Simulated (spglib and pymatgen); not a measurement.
Space group Pnma (No. 62); a = 8.3067 Å, b = 3.8932 Å, c = 14.2045 Å, α = β = γ = 90.00°

```
atom  site  symmetry       x       y       z
----  ----  --------  ------  ------  ------
Sr      4c       .m.  0.0786  0.7500  0.1764
Sn      4c       .m.  0.1722  0.2500  0.4418
S       4c       .m.  0.0272  0.2500  0.6043
S       4c       .m.  0.1527  0.2500  0.0044
S       4c       .m.  0.2981  0.2500  0.2855
```

All S atoms are moved by 0.15 Å along [010], the rest is kept.

Question: What space group results, and how do the sites split?

Answer: Orthorhombic, point group mm2 (order 4, from 8), Pearson symbol oP20. (No energy is implied.) Sites in one of the equivalent settings:

Space group Pna2₁ (No. 33); a = 8.3067 Å, b = 14.2045 Å, c = 3.8932 Å, α = 90.00°, β = 90.00°, γ = 90.00°

```
atom  site  symmetry       x       y       z
----  ----  --------  ------  ------  ------
Sr      4a         1  0.0786  0.1764  0.7500
Sn      4a         1  0.1722  0.4418  0.2500
S       4a         1  0.0272  0.6043  0.2115
S       4a         1  0.1527  0.0044  0.2115
S       4a         1  0.2981  0.2855  0.2115
```

Structure: Materials Project mp-1205419, relaxed with DFT. Analysis: spglib and pymatgen, 0.01 Å.
